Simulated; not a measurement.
# 1T-CdClI monolayer in a perpendicular field

Wanted: the out-of-plane response of the 1T-CdClI monolayer. A positive field points along +c.

Method: plane-wave DFT, PBE-D3(BJ), built-in PAW.

### Step 1. The starting structure

The cell holds 3 atoms: 1 I, 1 Cd and 1 Cl. Its edges and angles: a = 4.120 Å, b = 4.120 Å, c = 35.629 Å, α = 90.0°, β = 90.0°, γ = 120.0°. Vacuum lies along c.

### Step 2. Relaxation

The starting cell is a guess, so the in-plane lattice and the atoms are relaxed first, with the slab cut off from its images along the normal.

File input.yaml:

```yaml
crystal:
  lattice:
    - [4.12, 0.0, 0.0]
    - [-2.06, 3.5680246636, 0.0]
    - [0.0, 0.0, 35.6294012916]
  atoms:
    - { symbol: I, position: [0.6666666667, 0.3333333333, 0.4673106871] }
    - { symbol: Cd, position: [0.0, 0.0, 0.5075856861] }
    - { symbol: Cl, position: [0.3333333333, 0.6666666667, 0.5326893129] }
  periodic: [true, true, false]
kpoints:
  mp_grid: { grid: [12, 12, 1] }
hamiltonian:
  xc: pbe
  dispersion: d3bj
scf:
  occupations: { method: fermi_dirac, width: 0.05 }
  convergence: { dr2_threshold: 1.0e-09 }
relax:
  f_tol: 0.004
  max_steps: 90
  cell: {}
output:
  write_potential: true
  write_density: true
  volumetric_format: npy
```

Command:

```
$ dft run input.yaml --threads 2 --pin off --max-ram 3072MiB --backend cpu --events-out ev --progress --plain --runs-dir out
```

Numbers of over 12 decimals in the logs are rounded to 6 here.

What it wrote:

```text
Warning: relax.cell: scf.convergence.dr2_threshold = 1e-9 eV is looser than the 1.97350067131e-10 eV advised for a relaxation that steers and ends on the stress (1e-10 eV for each atom of the cell: 3, times the square of relax.cell.stress_2d_tol = 0.05 N/m over 12.3 Å (the atoms' height at the walk's start and 5 Å past either face), 4.055e-2 GPa, over a crystal's default 0.05). What an SCF threshold leaves in a stress goes as its square root, and in the free energy as the threshold itself, and one threshold admits the most on a small cell: [figures from the program's tests cut] Set scf.convergence.dr2_threshold to 1.97350067131e-10 eV or tighter. [rest of the remark cut]
Engine: dft, x86_64-unknown-linux-gnu
Pseudopotentials: kind: paw
Pseudopotential: I, paw, valence charge 17, recommended cutoff 420 eV (normal), I.paw
Pseudopotential: Cd, paw, valence charge 20, recommended cutoff 420 eV (normal), Cd.paw
Pseudopotential: Cl, paw, valence charge 7, recommended cutoff 420 eV (normal), Cl.paw
Functional definition: PBE
  parameter kappa = 0.804
  parameter beta = 0.066725
  exchange = pbe_x(kappa = kappa, mu = beta*pi^2/3)
  correlation = pbe_c(beta = beta)
Crystal: 3 atoms, lattice volume = 523.762 Å³
Basis set: ecut = 420 eV, 10151 PW (Γ), exchange–correlation on 60×60×480 points (8 copies of the dense FFT grid, shifted against one another)
Bands: 27, of which v1, the nominal top of the filled ones, is band 22 counted from 1 (21 counted from 0)
Symmetry: 6 space group operations
Space group: P3m1 (ITA 156), of the structure as read, at distance tolerance 8.1e-5 Å
k-points: 19 of 144 (time reversal used)
Non-local potential: I, projectors of the file, l = 0: 2, l = 1: 2, l = 2: 2, l = 3: 2
Non-local potential: Cd, projectors of the file, l = 0: 3, l = 1: 2, l = 2: 2, l = 3: 1
Non-local potential: Cl, projectors of the file, l = 0: 2, l = 1: 2, l = 2: 2
PAW form: soft (Blöchl's): semilocal exchange-correlation on the pseudo side does not see the compensation charge
PAW one-centre angular grid: I, 590 points (default); XC on 64 Gauss nodes
PAW one-centre angular grid: Cd, 590 points (default); XC on 64 Gauss nodes
PAW one-centre angular grid: Cl, 110 points (default); XC on 64 Gauss nodes
Initial density: superposition of atomic densities (neutral atoms: chi_scale 0, normalization atom), corrected by the library's trained network
Initial wavefunctions: pseudopotential atomic-orbital guess
Functional: x = pbe(κ = 0.804, μ = 0.219515), c = pbe(β = 0.066725)
SCF iter   1: F=—  HF=-16848.981582 eV  |F-HF|=—  |Δ(HF+E_count)|=         —  Δρ=6.56e-4  dr2=1.07e-2  ethr=1.77e-3  ⟨swp⟩=18.3  Hψ=4336  notcnv=0
preconditioner: auto → Resta (q_TF=auto, 1.806 Å⁻¹)  ε∞=1.5  [insulator: Δε(μ)=2.985 eV  Ē_g=12.188 eV  σ=0.050 eV  W_gap=1.00  n_scr=50 (ndim 8)  ℏωp=8.3 eV  f_vac=0.828  D(μ)=0.00/eV (n_scr^D=0)  ε∞_Penn≈1.5  vacuum switching on, ρ_ref=1.1e-2 e/Å³]
SCF iter   2: F=—  HF=-16848.983293 eV  |F-HF|=—  |Δ(HF+E_count)|=   1.71e-3  Δρ=5.23e-4  dr2=5.88e-3  ethr=2.43e-5  ⟨swp⟩=4.1  Hψ=1510  notcnv=0  defer=19
SCF iter   3: F=—  HF=-16848.982377 eV  |F-HF|=—  |Δ(HF+E_count)|=   9.17e-4  Δρ=2.10e-4  dr2=4.02e-4  ethr=1.34e-5  ⟨swp⟩=3.2  Hψ=822  notcnv=0  defer=18
SCF iter   4: F=—  HF=-16848.982724 eV  |F-HF|=—  |Δ(HF+E_count)|=   3.47e-4  Δρ=9.51e-5  dr2=4.51e-5  ethr=9.13e-7  ⟨swp⟩=3.5  Hψ=1178  notcnv=0  defer=18
SCF iter   5: F=—  HF=-16848.982744 eV  |F-HF|=—  |Δ(HF+E_count)|=   1.99e-5  Δρ=3.92e-5  dr2=6.83e-6  ethr=1.02e-7  ⟨swp⟩=2.9  Hψ=949  notcnv=0  defer=18
SCF iter   6: F=—  HF=-16848.982740 eV  |F-HF|=—  |Δ(HF+E_count)|=   3.82e-6  Δρ=9.58e-6  dr2=4.60e-7  ethr=1.55e-8  ⟨swp⟩=2.9  Hψ=1060  notcnv=0  defer=18
SCF iter   7: F=—  HF=-16848.982807 eV  |F-HF|=—  |Δ(HF+E_count)|=   6.73e-5  Δρ=3.45e-6  dr2=3.78e-8  ethr=1.05e-9  ⟨swp⟩=2.9  Hψ=1103  notcnv=0  defer=18
SCF iter   8: F=—  HF=-16848.982807 eV  |F-HF|=—  |Δ(HF+E_count)|=   6.98e-8  Δρ=5.49e-7  dr2=1.75e-9  ethr=8.60e-11  ⟨swp⟩=3.3  Hψ=1112  notcnv=0  defer=18
SCF iter   9: F=-16848.982807 eV  HF=-16848.982807 eV  |F-HF|=1.03e-9  |Δ(HF+E_count)|=   9.41e-9  Δρ=3.03e-7  dr2=4.27e-10  ethr=2.27e-12  ⟨swp⟩=12.3  Hψ=3723  notcnv=0
SCF 1 converged in 9 iterations: F = -16848.982807 eV  dr2 = 4.27e-10
  greatest PAW one-centre occupation: 1.000 electrons in one spin orbital (limit 2), on the Cd atom at site 1 (counted from 0), in its partial waves of l = 0
relax step   1: F+E_penalty+E_count = -16848.98280737 eV  Δ(F+E_penalty+E_count) = +0.000e0 eV  max|allowed force component| = 2.605e0 eV/Å  Δτ_max = 0.0000 Å  P = +6.709 N/m  Ω = 523.762 Å³  fix = [c, alpha, beta]  reactions: c +0.000 N/m  (9 SCF iters, accepted)
Crystal: 3 atoms, lattice volume = 530.111 Å³
Basis set: ecut = 420 eV, 10211 PW (Γ), exchange–correlation on 60×60×480 points (8 copies of the dense FFT grid, shifted against one another)
Initial density: handed on by an earlier stage of this run
Initial wavefunctions: those handed on with the density
iter 1 solved again at ethr=6.33e-5 eV; its pass at ethr=3.10e-3 eV (dr2=2.79e-2 eV) is discarded
SCF iter   1: F=—  HF=-16849.699712 eV  |F-HF|=—  |Δ(HF+E_count)|=         —  Δρ=2.54e-3  dr2=2.72e-2  ethr=6.33e-5  ⟨swp⟩=2.6  Hψ=4168  notcnv=0
preconditioner: auto → Resta (q_TF=auto, 1.802 Å⁻¹)  ε∞=1.5  [insulator: Δε(μ)=2.574 eV  Ē_g=11.918 eV  σ=0.050 eV  W_gap=1.00  n_scr=50 (ndim 8)  ℏωp=8.2 eV  f_vac=0.820  D(μ)=0.00/eV (n_scr^D=0)  ε∞_Penn≈1.5  vacuum switching on, ρ_ref=1.0e-2 e/Å³]
SCF iter   2: F=—  HF=-16849.694291 eV  |F-HF|=—  |Δ(HF+E_count)|=   5.42e-3  Δρ=1.26e-3  dr2=4.97e-3  ethr=6.18e-5  ⟨swp⟩=3.1  Hψ=829  notcnv=0
SCF iter   3: F=—  HF=-16849.694111 eV  |F-HF|=—  |Δ(HF+E_count)|=   1.80e-4  Δρ=5.38e-4  dr2=2.55e-3  ethr=1.13e-5  ⟨swp⟩=4.3  Hψ=1400  notcnv=0  defer=6
SCF iter   4: F=—  HF=-16849.693884 eV  |F-HF|=—  |Δ(HF+E_count)|=   2.27e-4  Δρ=1.71e-4  dr2=3.52e-4  ethr=5.79e-6  ⟨swp⟩=3.1  Hψ=821  notcnv=0  defer=6
SCF iter   5: F=—  HF=-16849.693848 eV  |F-HF|=—  |Δ(HF+E_count)|=   3.67e-5  Δρ=4.84e-5  dr2=8.84e-6  ethr=8.01e-7  ⟨swp⟩=2.8  Hψ=745  notcnv=0  defer=6
SCF iter   6: F=—  HF=-16849.693824 eV  |F-HF|=—  |Δ(HF+E_count)|=   2.37e-5  Δρ=1.71e-5  dr2=1.16e-6  ethr=2.01e-8  ⟨swp⟩=3.2  Hψ=1050  notcnv=0  defer=6
SCF iter   7: F=—  HF=-16849.693889 eV  |F-HF|=—  |Δ(HF+E_count)|=   6.54e-5  Δρ=4.38e-6  dr2=5.34e-8  ethr=2.64e-9  ⟨swp⟩=2.8  Hψ=919  notcnv=0  defer=6
SCF iter   8: F=—  HF=-16849.693890 eV  |F-HF|=—  |Δ(HF+E_count)|=   4.72e-8  Δρ=1.06e-6  dr2=3.55e-9  ethr=1.21e-10  ⟨swp⟩=3.3  Hψ=1059  notcnv=0  defer=6
[...]
SCF iter   7: F=—  HF=-16849.908151 eV  |F-HF|=—  |Δ(HF+E_count)|=   5.45e-5  Δρ=4.66e-6  dr2=8.42e-8  ethr=7.42e-9  ⟨swp⟩=3.2  Hψ=987  notcnv=0  defer=17
SCF iter   8: F=—  HF=-16849.908151 eV  |F-HF|=—  |Δ(HF+E_count)|=   8.41e-8  Δρ=1.80e-6  dr2=1.28e-8  ethr=1.91e-10  ⟨swp⟩=2.6  Hψ=995  notcnv=0  defer=17
SCF iter   9: F=-16849.908151 eV  HF=-16849.908151 eV  |F-HF|=1.06e-9  |Δ(HF+E_count)|=  3.64e-12  Δρ=4.10e-7  dr2=6.80e-10  ethr=2.27e-12  ⟨swp⟩=9.6  Hψ=4128  notcnv=0
SCF 3 converged in 9 iterations: F = -16849.908151 eV  dr2 = 6.80e-10
relax step   3: F+E_penalty+E_count = -16849.90815072 eV  Δ(F+E_penalty+E_count) = -2.143e-1 eV  max|allowed force component| = 2.448e-1 eV/Å  Δτ_max = 0.1937 Å  P = +0.095 N/m  Ω = 520.755 Å³  energy of the carried Pulay correction = +9.884e-5 eV  fix = [c, alpha, beta]  reactions: c +0.000 N/m  (9 SCF iters, accepted)
[...]
relax step   4: F+E_penalty+E_count = -16849.91838369 eV  Δ(F+E_penalty+E_count) = -1.023e-2 eV  max|allowed force component| = 4.202e-3 eV/Å  Δτ_max = 0.0544 Å  P = -0.125 N/m  Ω = 515.213 Å³  energy of the carried Pulay correction = +2.826e-4 eV  fix = [c, alpha, beta]  reactions: c -0.000 N/m  (8 SCF iters, accepted)
[...]
relax step   5: F+E_penalty+E_count = -16849.91864300 eV  Δ(F+E_penalty+E_count) = -2.593e-4 eV  max|allowed force component| = 1.032e-2 eV/Å  Δτ_max = 0.0037 Å  P = -0.082 N/m  Ω = 513.817 Å³  energy of the carried Pulay correction = +3.291e-4 eV  fix = [c, alpha, beta]  reactions: c -0.000 N/m  (7 SCF iters, accepted)
[...]
relax step   6: F+E_penalty+E_count = -16849.91880464 eV  Δ(F+E_penalty+E_count) = -1.616e-4 eV  max|allowed force component| = 2.350e-3 eV/Å  Δτ_max = 0.0014 Å  P = -0.010 N/m  Ω = 512.373 Å³  energy of the carried Pulay correction = +3.775e-4 eV  fix = [c, alpha, beta]  reactions: c -0.000 N/m  (6 SCF iters, accepted)
Initial wavefunctions: pseudopotential atomic-orbital guess (no wavefunctions were taken with the density)
iter 1 solved again at ethr=3.29e-6 eV; its pass at ethr=3.10e-3 eV (dr2=1.45e-3 eV) is discarded
SCF iter   1: F=—  HF=-16849.918391 eV  |F-HF|=—  |Δ(HF+E_count)|=         —  Δρ=1.58e-5  dr2=2.21e-7  ethr=3.29e-6  ⟨swp⟩=4.0  Hψ=5723  notcnv=0
eigensolver tolerance schedule: the retry pair's looser diagonalisation over-reported the residual by 6548.32 of it (diagonalisation noise at an unbounded share of the residual, at the tolerance the schedule requests for it); recorded, not acted on — ethr = c·dr2/N_el stays at c = 1.0e-1
preconditioner: auto → Resta (q_TF=auto, 1.812 Å⁻¹)  ε∞=1.5  [insulator: Δε(μ)=2.417 eV  Ē_g=11.747 eV  σ=0.050 eV  W_gap=1.00  n_scr=38 (ndim 8)  ℏωp=8.4 eV  f_vac=0.808  D(μ)=0.00/eV (n_scr^D=0)  ε∞_Penn≈1.5  vacuum switching on, ρ_ref=1.0e-2 e/Å³]
SCF iter   2: F=—  HF=-16849.918460 eV  |F-HF|=—  |Δ(HF+E_count)|=   6.83e-5  Δρ=7.27e-6  dr2=7.28e-8  ethr=5.02e-10  ⟨swp⟩=5.2  Hψ=1740  notcnv=0
SCF iter   3: F=—  HF=-16849.918460 eV  |F-HF|=—  |Δ(HF+E_count)|=   4.63e-8  Δρ=2.53e-6  dr2=4.78e-8  ethr=1.65e-10  ⟨swp⟩=2.5  Hψ=785  notcnv=0
SCF iter   4: F=—  HF=-16849.918460 eV  |F-HF|=—  |Δ(HF+E_count)|=   1.71e-9  Δρ=9.80e-7  dr2=1.98e-8  ethr=1.09e-10  ⟨swp⟩=3.7  Hψ=979  notcnv=0
iter 5 met the thresholds in force, and the SCF goes on: an eigenvalue changes by 3.01 meV, over its tolerance of 1.12 meV (output.eigenvalues, Limitations)
SCF iter   5: F=-16849.918460 eV  HF=-16849.918460 eV  |F-HF|=5.64e-10  |Δ(HF+E_count)|=   2.73e-9  Δρ=2.95e-7  dr2=6.83e-10  ethr=2.27e-12  ⟨swp⟩=22.2  Hψ=4592  notcnv=0
SCF iter   6: F=-16849.918460 eV  HF=-16849.918460 eV  |F-HF|=9.46e-11  |Δ(HF+E_count)|=  9.82e-10  Δρ=8.83e-8  dr2=2.77e-11  ethr=1.55e-12  ⟨swp⟩=10.3  Hψ=3029  notcnv=0
SCF 7 converged in 6 iterations: F = -16849.918460 eV  dr2 = 2.77e-11
relax step   7: F+E_penalty+E_count = -16849.91845970 eV  Δ(F+E_penalty+E_count) = +3.449e-4 eV  max|allowed force component| = 2.371e-3 eV/Å  Δτ_max = 0.0000 Å  P = -0.012 N/m  Ω = 512.373 Å³  fix = [c, alpha, beta]  reactions: c -0.000 N/m  stress off target by 1.17e-2 N/m on what of the cell is left free  SCF on the basis re-selected at this cell (its energy is not comparable with the rows above)  (6 SCF iters)
basis re-selected at this cell: Δ(F+E_penalty+E_count) = +3.449e-4 eV, ΔP = -0.001 N/m vs the last step (what re-selecting the basis moved, of the pressure what is left beyond the Pulay correction that the steps carried, after the strain that the cell walked since its last selection, with what the two solves' SCF thresholds leave and, on support functions, any second-order correction that the steps lacked; it is no m [...]
WARN: The output density's exchange-correlation potential varies sharply where the density is thin. Do not read a vacuum level from v_tot or v_xc, or from such a field of the output density. On a cell that repeats whose density bears no net charge and no dipole along the vacuum's axis use v_es (v_loc + v_h of the components); under efield.dipole_correction with no amplitude use v_es + v_field, which holds any externa [...]
SCF converged after 6 iterations
an eigenvalue changed by more than its tolerance at an iteration that met the thresholds in force, so the SCF went on 1 time: the last check found none over its tolerance
Free energy (F): -16849.918460 eV
Harris-Foulkes:  -16849.918460 eV  (|F-HF|=9.46e-11)
Internal energy: -16849.918460 eV  (E = F + TS)
E sigma→0 (E₀):  -16849.918460 eV
Fermi energy:    -5.022269 eV
--- Per-component energies (eV) ---
  E_band       = -1447.879486
  E_kinetic    = 853.748083
  E_local      = -96725.427442  (includes V_loc(G=0)·N_el)
  E_nonlocal   = -27.384506
  E_hartree    = 47938.773107
  E_xc         = -410.757688
  E_vxc        = -470.643651  (∫ρ·V_xc dr)
  E_paw        = -9560.150538  (= ΣΔE_a)
  E_vpaw       = -955.717764  (= ΣTr[D̂ρ^β])
  E_aug_tail   = 0.000106  (compensation charges beyond the density's cutoff)
  E_ewald      = 41081.914071
  E_disp       = -0.633652  (pairwise vdW)
  E_smearing   = -0.000000  (= −TS)
  E_closure    = 0.000000  (closes the sum)
  Σ components = -16849.918460   (vs F -16849.918460, Δ=0.00e0)
--- Forces (eV/Å), atoms counted from 1 ---
  atom   1  I      0.00000000    -0.00000000    -0.00002608
  atom   2  Cd     0.00000000    -0.00000000    -0.00234456
  atom   3  Cl     0.00000000     0.00000000     0.00237110
  max |Σ_I F_I| component: 4.67e-7 eV/Å
--- 2D stress c σ (N/m, compression-positive) ---
       -0.011651      -0.000000      -0.000000
       -0.000000      -0.011651      -0.000000
       -0.000000      -0.000000      -0.000000
  P = ½ c Tr σ = -0.0117 N/m
--- Band table (eV; the first three rows and the last of 19) ---
  k-point 0: bands = [... 18 lower, -8.1855, -7.8460, -6.2635, -6.2635, -3.8463, -1.5465 (-1.5465°), -0.5514 (-0.5528°), -0.0636, ... 1 higher]
  k-point 1: bands = [... 18 lower, -8.2208, -7.8129, -6.5668, -6.3131, -3.6654, -1.2723 (-1.2723°), -0.5190 (-0.5199°), -0.0465, ... 1 higher]
  k-point 2: bands = [... 18 lower, -8.3190, -7.7368, -7.2089, -6.4375, -3.3088, -0.9806 (-0.9806°), -0.4405 (-0.4407°), 0.1203, ... 1 higher]
  k-point 18: bands = [... 18 lower, -9.1349, -8.8178, -7.7140, -7.1721, -3.0686, -0.2073, 0.4214, 1.1015, ... 1 higher]
  ° read free of the cell's end (the report's vacuum.weakly_bound_levels)
--- Relaxed structure (6 steps of the walk, 6 accepted, 1 SCFs on fresh bases) ---
  F+E_penalty+E_count = -16849.91845970 eV   max|allowed force component| = 2.371e-3 eV/Å   (the final SCF, on the basis selected at the relaxed cell)
  cell:  # Å, volume = 512.3730 Å³
    - [4.074962, -1.6667544353809028e-18, 0]
    - [-2.037481, 3.529020, 0]
    - [0, 0, 35.6294012916]
  atoms:
    - { symbol: I, position: [0.666667, 0.333333, 0.456078] }
    - { symbol: Cd, position: [-8.557707358487003e-19, 0, 0.506694] }
    - { symbol: Cl, position: [0.333333, 0.666667, 0.544813] }
```

It took 42 s on 2 threads of Intel Xeon 6975P-C (Granite Rapids), shared host; peak memory 0.81 GiB.

The steps of the relaxation:

```tsv
step	energy less that of the first step (eV)	largest force component (eV/Å)	volume (Å³)
1	0.0000	2.6045	523.76
2	-0.7111	1.2415	530.11
3	-0.9253	0.2448	520.76
4	-0.9356	0.0042	515.21
5	-0.9358	0.0103	513.82
6	-0.9360	0.0024	512.37
7*	-0.9357	0.0024	512.37
```

Relaxation steps marked * repeat the geometry before them on a plane-wave basis chosen anew for their cell, so energy and pressure can jump there.

Forces are held to the 6 operations that the run works with; a distortion that breaks them can't arise in this run.

```tsv
cell as run	before	after	change
a (Å)	4.120	4.075	-1.1 %
b (Å)	4.120	4.075	-1.1 %
```

The atoms that moved most (Å, along periodic axes as changes of fractional coordinates times the final cell, across vacuum about the mean position):

```tsv
atom	dx	dy	dz	length
Cl3	0.000	0.000	0.432	0.432
I1	0.000	0.000	-0.400	0.400
Cd2	0.000	0.000	-0.032	0.032
```

Final coordinates:

```
I Cd Cl
1.0
     4.07496    0.00000    0.00000
    -2.03748    3.52902    0.00000
     0.00000    0.00000   35.62940
I Cd Cl
1 1 1
Direct
  0.66667 0.33333 0.45608
  0.00000 0.00000 0.50669
  0.33333 0.66667 0.54481
```

This step gave:

```yaml
gap_on_the_k_mesh: 2.417 eV
```

The lattice constant a goes from 4.120 to 4.075 Å.

(Part 1 of 2 ends here.)

[Logs are printed without paths, hosts, clocks, repeated set-up lines and the standing remarks that a program may print on its own settings, such as how far it seeks lower states.]

[Hosts, paths, dates, database ids (printed as entryN), source tags and the programs' standing remarks are cut or masked in the printed files.]

[Maps of the electrostatic potential energy from the program leave out the sawtooth potential of an applied field or a dipole correction, so their vacuum need not be flat; planar profiles and work functions include it.]
